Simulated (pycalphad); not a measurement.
An equivalent pycalphad script:

```python
from pycalphad import Database, equilibrium, calculate, variables as v
import numpy as np
db = Database('COST507.tdb')
comps = ['AL', 'ZN', 'SN', 'VA']
phases = ['BCT_A5', 'FCC_A1', 'HCP_ZN', 'LIQUID']
eq = equilibrium(db, comps, phases, {v.X('ZN'): 0.0192, v.X('SN'): 0.0032, v.T: np.arange(1100, 349, -25), v.P: 101325, v.N: 1}, output=['HM', 'SM'])
```

CALPHAD calculation (pycalphad, COST 507 light-alloy database (1999)), 1 atm. The data set is of 1999 and partly superseded. Phase fractions are per mole of atoms.

Results at three of the temperatures:

```
T = 1025.00 K, P = 101325 Pa, N = 1 mol of atoms
G = -45752 J/mol, H = 31938 J/mol, S = 75.79 J/(mol K)  (SER reference)
chemical potentials (J/mol): Al -44714, Zn -87997, Sn -109424
phase             fraction      x(Al)      x(Zn)      x(Sn)
LIQUID              1.0000     0.9776     0.0192     0.0032
```

```
T = 900.00 K, P = 101325 Pa, N = 1 mol of atoms
G = -36721 J/mol, H = 18215 J/mol, S = 61.04 J/(mol K)  (SER reference)
chemical potentials (J/mol): Al -35990, Zn -67449, Sn -75415
phase             fraction      x(Al)      x(Zn)      x(Sn)
FCC_A1              0.9170     0.9824     0.0169   0.000732
LIQUID              0.0830     0.9245     0.0450     0.0305
```

```
T = 875.00 K, P = 101325 Pa, N = 1 mol of atoms
G = -35217 J/mol, H = 16774 J/mol, S = 59.42 J/(mol K)  (SER reference)
chemical potentials (J/mol): Al -34544, Zn -64153, Sn -67161
phase             fraction      x(Al)      x(Zn)      x(Sn)
FCC_A1              0.9781     0.9803     0.0183     0.0013
LIQUID              0.0219     0.8559     0.0572     0.0869
```

Changes of the phase set, refined by bisection:

| T (K) | phases above | phases below |
|---|---|---|
| 924.0 | LIQUID | FCC_A1 + LIQUID |
| 489.5 | FCC_A1 + LIQUID | BCT_A5 + FCC_A1 + LIQUID |
| 489.4 | BCT_A5 + FCC_A1 + LIQUID | BCT_A5 + FCC_A1 |
| 377.3 | BCT_A5 + FCC_A1 | BCT_A5 + FCC_A1 + HCP_ZN |

FCC_A1 is fcc; HCP_ZN is hcp (Zn); BCT_A5 is bct (Sn).
